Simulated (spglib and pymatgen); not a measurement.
Space group R-3m, hexagonal axes (No. 166); a = 4.297 Å, b = 4.297 Å, c = 21.047 Å, α = 90.00°, β = 90.00°, γ = 120.00°

| atom | site | symmetry | x | y | z |
|---|---|---|---|---|---|
| Pb | 6c | 3m | 0.0000 | 0.0000 | 0.2469 |
| Se | 3a | -3m | 0.0000 | 0.0000 | 0.0000 |
| S | 3b | -3m | 0.0000 | 0.0000 | 0.5000 |

### Question
Decompose the zone-centre vibrations into irreducible representations and say which are IR or Raman active.

### Answer
Point group -3m, 4 atoms in the primitive cell, 12 modes. Γ = A1g + Eg + 3A2u + 3Eu. Acoustic: A2u + Eu. IR active: 2A2u + 2Eu. Raman active: A1g + Eg. Silent: none. (Labels as in phonopy's character tables, standard setting.)

Coordinates from mp-1219926 of the Materials Project (computed, not measured). Worked out with spglib and pymatgen to 0.01 Å.
